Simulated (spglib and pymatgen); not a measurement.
Total pair distribution g(r) of the ideal crystal, all pairs weighted alike, broadened by a Gaussian of σ = 0.08 Å:

(r (Å), g(r)): (2.5, 0.00); (2.6, 0.03); (2.7, 0.52); (2.8, 1.70); (2.9, 1.17); (3.0, 0.21); (3.1, 0.80); (3.2, 3.90); (3.3, 4.60); (3.4, 2.06); (3.5, 2.42); (3.6, 2.22); (3.7, 1.20); (3.8, 0.29); (3.9, 0.03); (4.0, 0.23); (4.1, 1.05); (4.2, 1.10); (4.3, 0.76); (4.4, 0.68); (4.5, 0.17); (4.6, 0.06); (4.7, 0.26); (4.8, 0.31); (4.9, 0.30); (5.0, 0.48); (5.1, 1.37); (5.2, 2.64); (5.3, 2.33); (5.4, 0.79); (5.5, 0.51); (5.6, 1.06); (5.7, 0.63); (5.8, 0.12); (5.9, 0.29); (6.0, 1.23)

Task: To which candidate does the pair distribution belong?
A. Y6FeSb2, P-62m (No. 189), a = b = 8.2340 Å, c = 4.1507 Å, α = β = 90.00°, γ = 120.00°
B. Y(FeSi)2, I4/mmm (No. 139), a = b = 3.9507 Å, c = 9.4356 Å, α = β = γ = 90.00°
C. Y2FeC4, Ibam (No. 72), a = 7.4881 Å, b = 9.6882 Å, c = 5.0438 Å, α = β = γ = 90.00°
D. Y(GaFe)6, Immm (No. 71), a = 5.0505 Å, b = 8.5372 Å, c = 8.6893 Å, α = β = γ = 90.00°

Result: A, Y6FeSb2, P-62m (No. 189), a = b = 8.2340 Å, c = 4.1507 Å, α = β = 90.00°, γ = 120.00°

Other candidates: Y(GaFe)6, DFT-relaxed, Materials Project mp-1104485; Y(FeSi)2, DFT-relaxed, Materials Project mp-5288; Y2FeC4, DFT-relaxed, Materials Project mp-1103537.

The structure is the DFT-relaxed one (GGA, GGA+U or r2SCAN) of Materials Project entry mp-11202. Worked out with spglib and pymatgen to 0.01 Å.
